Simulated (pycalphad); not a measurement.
CALPHAD calculation (pycalphad, COST 507 light-alloy database (1999)), 1 atm. No gas phase is included, though pure Li and Mg would boil below 1650 K. The database dates from 1999; later assessments differ in places, in temperatures and in the compounds included. Not assessed as a whole: an extrapolation from subsystems, which can miss ternary compounds. Diffusion is slow at the low end, where real alloys seldom reach equilibrium.

How does the equilibrium phase assembly of Mg-8.77Li-0.51Al-15.6Cu (at.%) change on cooling from 1650 K to 350 K?


| T (K) | phases above | phases below |
|---|---|---|
| 780.1 | liquid | CUMG2 + liquid |
| 778.0 | CUMG2 + liquid | bcc + CUMG2 + liquid |
| 772.7 | bcc + CUMG2 + liquid | bcc + CUMG2 + hcp + liquid |
| 771.7 | bcc + CUMG2 + hcp + liquid | CUMG2 + hcp + LAVES_C15 + liquid |
| 771.1 | CUMG2 + hcp + LAVES_C15 + liquid | CUMG2 + hcp + LAVES_C15 |
Changes were sought between steps of 25 K, so a narrower field can be missed.

Database names, with the compositions (at.%) that they take in these runs: CUMG2: Mg 67 Cu 33; LAVES_C15: Cu 46-49 Mg 33 Al 17-21.
